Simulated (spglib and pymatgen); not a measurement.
Space group I4/mmm (No. 139); a = b = 3.9371 Å, c = 13.1059 Å, α = β = γ = 90.00°

| atom | site | symmetry | x | y | z |
|---|---|---|---|---|---|
| K | 2a | 4/mmm | 0.0000 | 0.0000 | 0.0000 |
| P | 4e | 4mm | 0.0000 | 0.0000 | 0.3473 |
| Ir | 4d | -4m2 | 0.0000 | 0.5000 | 0.2500 |

The cell is strained by +3 % along [010]; perpendicular directions and fractional coordinates are kept.

Question: Which space group has the crystal after this change?

Answer: Orthorhombic, point group mmm (order 8, from 16), Pearson symbol oI10. (No energy is implied.) Sites in one of the equivalent settings:

Space group Immm (No. 71); a = 3.9371 Å, b = 4.0552 Å, c = 13.1059 Å, α = β = γ = 90.00°

```
atom  site  symmetry       x       y       z
----  ----  --------  ------  ------  ------
K       2a       mmm  0.0000  0.0000  0.0000
P       4i       mm2  0.0000  0.0000  0.3473
Ir      4j       mm2  0.0000  0.5000  0.2500
```

Structure: Materials Project mp-1206920, relaxed with DFT. By spglib and pymatgen, symprec 0.01 Å.
